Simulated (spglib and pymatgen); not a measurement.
## NaPd₃ in I4/mmm

Space group I4/mmm (No. 139); a = 3.9599 Å, b = 3.9599 Å, c = 8.0213 Å, α = 90.00°, β = 90.00°, γ = 90.00°

| atom | site | symmetry | x | y | z |
|---|---|---|---|---|---|
| Na | 2a | 4/mmm | 0.0000 | 0.0000 | 0.0000 |
| Pd | 4d | -4m2 | 0.0000 | 0.5000 | 0.2500 |
| Pd | 2b | 4/mmm | 0.0000 | 0.0000 | 0.5000 |

### Question
What layers does a cut along (100) meet, and what is the surface unit cell?

### Answer
Surface mesh 3.960 Å × 8.021 Å, angle 90.0°, area 31.76 Å². The stacking repeats (up to a lateral shift) every 1.980 Å. Layers (atoms within 0.1 Å grouped), per mesh:

| layer | height (Å) | atoms | gap to next (Å) |
|---|---|---|---|
| 1 | 0.00 | Na Pd3 | 1.98 |

Structure: Materials Project mp-976971, relaxed with DFT. (spglib and pymatgen; tolerance 0.01 Å.)
